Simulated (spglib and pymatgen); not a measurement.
```cif
data_Ba4Mo2O12Sm2
_chemical_formula_sum 'Ba4 Sm2 Mo2 O12'
_space_group_name_H-M_alt 'I4/m'
_space_group_IT_number 87
_space_group_name_Hall '-I 4'
_cell_length_a 6.12665
_cell_length_b 6.12665
_cell_length_c 8.51321
_cell_angle_alpha 90.000
_cell_angle_beta 90.000
_cell_angle_gamma 90.000
loop_
_atom_site_label
_atom_site_type_symbol
_atom_site_symmetry_multiplicity
_atom_site_Wyckoff_symbol
_atom_site_fract_x
_atom_site_fract_y
_atom_site_fract_z
_atom_site_occupancy
Ba1 Ba 4 d 0.00000 0.50000 0.25000 1
Sm1 Sm 2 a 0.00000 0.00000 0.00000 1
Mo1 Mo 2 b 0.00000 0.00000 0.50000 1
O1 O 4 e 0.00000 0.00000 0.27124 1
O2 O 8 h 0.24732 0.28247 0.00000 1
```

Q: Compute the powder pattern for Cu Kα radiation (λ = 1.54184 Å).

A: Simulated powder pattern, Cu Kα, λ = 1.54184 Å (kinematic, ideal powder, no thermal factors, no anomalous dispersion; the 30 strongest lines at most, above 1 %, up to 2θ = 90°):

```tsv
2θ (°)	d (Å)	I/Imax (%)	hkl
17.84	4.973	2.0	(101)
29.15	3.063	52	(200)
29.42	3.036	100	(112)
34.38	2.608	1.8	(121)+(211)
36.13	2.486	3.1	(202)
41.70	2.166	31	(220)
42.47	2.128	15	(004)
46.05	1.971	1.3	(123)+(213)
51.85	1.763	42	(312)+(132)
52.34	1.748	20	(204)
60.44	1.532	9.4	(400)
61.04	1.518	18	(224)
68.49	1.370	9.4	(240)+(420)
68.63	1.368	9.0	(332)
69.74	1.348	8.8	(116)
76.65	1.243	9.1	(404)
83.62	1.156	11	(152)+(512)
84.02	1.152	11	(244)+(424)
84.67	1.145	11	(316)+(136)
```

Coordinates from mp-1095110 of the Materials Project (computed, not measured). Worked out with spglib and pymatgen to 0.01 Å.
